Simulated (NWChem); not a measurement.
B(C)([SiH3])Cl (CH6BClSi), optimised at PBE-D3(BJ)/def2-SVP with NWChem:

```
Quantity                           Value
---------------------------------  -----
highest occupied level (eV)        -6.50
orbital gap (eV)                    3.91
dipole (D)                          1.30
highest harmonic frequency (cm⁻¹)   3081
zero-point energy (kcal/mol)        40.0
```

**Question.** One Cl atom is replaced by H, giving CB[SiH3] (CH7BSi), optimised at the same level. How do these values move?

**Answer.** 
```
quantity                           new value  change
---------------------------------  ---------  ------
highest occupied level (eV)            -6.68   -0.18
orbital gap (eV)                        3.93   +0.02
dipole (D)                              1.38   +0.08
highest harmonic frequency (cm⁻¹)       3081       0
zero-point energy (kcal/mol)            43.8    +3.8
```
